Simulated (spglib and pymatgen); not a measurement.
```
CELL_PARAMETERS angstrom
     -2.03893     2.03893     4.97199
      2.03893    -2.03893     4.97199
      2.03893     2.03893    -4.97199
ATOMIC_POSITIONS crystal
  Eu 0.99899 0.99899 0.00000
  Si 0.36358 0.36358 0.00000
  Ni 0.75454 0.25454 0.50000
  Ni 0.25454 0.75454 0.50000
  Ge 0.62834 0.62834 0.00000
```

Task: Convert this structure to an XYZ file.

Result: 
```xyz
5
Lattice="-2.0389 2.0389 4.9720 2.0389 -2.0389 4.9720 2.0389 2.0389 -4.9720" Properties=species:S:1:pos:R:3 pbc="T T T"
Eu     0.0000     0.0000     9.9339
Si     0.0000     0.0000     3.6154
Ni     0.0000     2.0389     2.5311
Ni     2.0389     0.0000     2.5311
Ge     0.0000     0.0000     6.2482
```

Coordinates from mp-1225155 of the Materials Project (computed, not measured). Analysis: spglib and pymatgen, 0.01 Å.
